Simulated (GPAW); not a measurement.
Band structure of FeN2 (P1, 6 atoms in the cell).

```xyz
6
Lattice="3.8717 0.0000 0.0000 0.0000 4.6295 0.0000 0.0000 0.0000 2.5767" Properties=species:S:1:pos:R:3 pbc="T T T"
Fe     0.0610     0.0411     1.3556
Fe     1.9370     2.2819     0.0407
N      3.3219     1.8814     1.3058
N      0.6055     2.7344     1.2195
N      1.3208     0.4539     0.0104
N      2.4330     4.1810    -0.0671
```

Method of the run: LDA (Perdew-Wang 92), GPAW PAW datasets LDA (gpaw-data 1.0.1) (plane waves; GPAW 25.7.0).

Settings: mode = pw; ecut = 950 eV; xc = LDA; kpts = 5 4 7; mesh shift (steps) = 0 0 0; occupations.name = fermi-dirac; occupations.width = 0.1 eV; nbands = -10; symmetry.symmorphic = false; symmetry.tolerance = 0.0005; maxiter = 100; bandpath_npoints = 40.

The starting cell comes from a database of computed structures (which also holds hypothetical and non-ambient phases and stackings), without a prior relaxation at this level. Its atoms were displaced at random from the sites of space group no. 58. Spin polarisation is off, so a magnetic state, if there is one, cannot be reached.

Levels in eV from the Fermi level, bands 15 to 22:
```tsv
point	15	16	17	18	19	20	21	22
Γ	-1.25	-1.04	-0.50	-0.47	-0.24	-0.18	3.02	4.60
X	-0.65	-0.57	-0.21	-0.13	0.47	0.49	2.27	2.46
S	-1.31	-1.26	-0.47	-0.42	0.74	0.81	3.06	3.11
Y	-0.77	-0.57	-0.26	-0.22	1.41	1.79	2.26	2.74
Z	-0.99	-0.89	-0.06	0.08	0.34	0.51	2.56	2.64
U	-1.04	-0.72	-0.41	-0.30	0.46	0.50	1.88	1.91
R	-0.78	-0.63	-0.46	0.02	0.56	0.60	2.88	3.39
T	-0.55	-0.49	-0.06	0.07	1.48	1.75	2.05	2.34
```

Bands cross the Fermi level along this path, so the cell is metallic at this level.
